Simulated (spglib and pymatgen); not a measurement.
Film: YCo, Cmcm (No. 63), a = 4.1350 Å, b = 10.4303 Å, c = 3.8465 Å, α = β = γ = 90.00°.

Substrate: ZnO, P6₃mc (No. 186), a = b = 3.2373 Å, c = 5.2221 Å, α = β = 90.00°, γ = 120.00°; face (110).

Question: How well do low-index faces of YCo match ZnO (110)? Give a small common cell within about 3 % in length and 1 % in angle.

Answer: One answer among several that fit: lattice matching after Zur and McGill, cells up to 250 Å², about 3 % in length and 1 % in angle, strain as put on the film; geometry alone, chemistry at the interface ignored.

| film face | film meshes | substrate meshes | area (Å²) | side 1 (Å) | side 2 (Å) | angle (°) | strain 1 (%) | strain 2 (%) |
|---|---|---|---|---|---|---|---|---|
| (100) | 3 | 4 | 117.1 | 10.44 | 11.21 | 90.0 | +0.1 | -2.8 |
| (010) | 13 | 7 | 205.0 | 5.61 | 36.55 | 90.0 | -0.7 | -0.2 |
| (001) | 8 | 6 | 175.7 | 10.44 | 16.82 | 90.0 | +0.1 | +1.7 |
| (110) | 4 | 3 | 87.8 | 5.61 | 15.67 | 90.0 | -0.0 | +1.8 |

ZnO: Coordinates from mp-2133 of the Materials Project (computed, not measured).

Structure: Materials Project mp-8053, relaxed with DFT. (spglib and pymatgen; tolerance 0.01 Å.)
